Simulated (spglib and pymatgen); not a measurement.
# Mg$_{2}$Ga$_{2}$S$_{5}$: a form to analyse

This cell was written in a non-standard basis with a shifted origin.

```xyz
9
Lattice="3.7040 0.0000 15.3564 1.8520 3.2078 0.0000 -1.8520 -3.2078 15.3564" Properties=species:S:1:pos:R:3 pbc="T T T"
Ga    -0.2477    -1.5693    15.3763
Ga     1.6043    -0.5000    20.6452
Mg     1.6043    -0.5000    11.8554
Mg     1.6043     1.6385     8.8098
S      1.6043     1.6385     4.3015
S      1.6043    -2.6385    25.6889
S      1.6043    -0.5000    22.8258
S      1.6043    -0.5000    16.3637
S     -0.2477    -1.5693    13.1957
```

Problem. Reduce this cell to its standard setting and name the space group.

Solution. Trigonal, point group -3m, Pearson symbol hP9; the primitive cell holds 9 atoms. Sites, in one of the equivalent choices of origin:

Space group P-3m1 (No. 164); a = b = 3.704 Å, c = 15.356 Å, α = β = 90.00°, γ = 120.00°

```
atom  site  symmetry       x       y       z
----  ----  --------  ------  ------  ------
Mg      2d       3m.  0.3333  0.6667  0.0992
Ga      2d       3m.  0.6667  0.3333  0.3285
S       2d       3m.  0.3333  0.6667  0.3927
S       2d       3m.  0.6667  0.3333  0.1865
S       1a      -3m.  0.0000  0.0000  0.0000
```

Coordinates from mp-1206963 of the Materials Project (computed, not measured). Worked out with spglib and pymatgen to 0.01 Å.
